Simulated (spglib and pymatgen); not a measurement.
Total pair distribution g(r) of the ideal crystal, all pairs weighted alike, broadened by a Gaussian of σ = 0.08 Å:

```
r (Å) | g(r)
      1.6 |  0.00
      1.7 |  0.01
      1.8 | ## 0.27
      1.9 | ########## 1.41
      2.0 | ############## 2.05
      2.1 | ############ 1.76
      2.2 | ##### 0.70
      2.3 |  0.07
      2.4 |  0.00
      2.5 |  0.01
      2.6 | # 0.20
      2.7 | ########## 1.49
      2.8 | ########################## 3.70
      2.9 | ############################## 4.25
      3.0 | ################ 2.29
      3.1 | #### 0.50
      3.2 |  0.03
      3.3 |  0.03
      3.4 | ### 0.45
      3.5 | ######### 1.34
      3.6 | ###### 0.83
      3.7 | # 0.11
      3.8 | # 0.08
      3.9 | ### 0.38
      4.0 | ######### 1.23
      4.1 | ########### 1.50
      4.2 | #### 0.56
      4.3 | # 0.16
      4.4 | #### 0.58
      4.5 | ############## 1.99
      4.6 | ############# 1.87
      4.7 | #### 0.50
      4.8 | #### 0.55
      4.9 | ################## 2.49
      5.0 | ######################### 3.53
      5.1 | ########### 1.53
      5.2 | # 0.19
      5.3 |  0.01
      5.4 |  0.00
      5.5 |  0.01
      5.6 | ## 0.33
      5.7 | ########### 1.58
      5.8 | ########### 1.61
      5.9 | ### 0.47
      6.0 | ###### 0.84
```

Task: To which candidate does the pair distribution belong?
A) BaSrMnWO6, F-43m (No. 216), a = b = c = 8.2594 Å, α = β = γ = 90.00°
B) SrEuMgWO6, F-43m (No. 216), a = b = c = 8.0159 Å, α = β = γ = 90.00°
C) BaSrMgWO6, F-43m (No. 216), a = b = c = 8.1360 Å, α = β = γ = 90.00°

Result: C, BaSrMgWO6, F-43m (No. 216), a = b = c = 8.1360 Å, α = β = γ = 90.00°

Other candidates: BaSrMnWO6, DFT-relaxed, Materials Project mp-1519441; SrEuMgWO6, DFT-relaxed, Materials Project mp-1518310.

Structure: Materials Project mp-1227368, relaxed with DFT. Analysis: spglib and pymatgen, 0.01 Å.
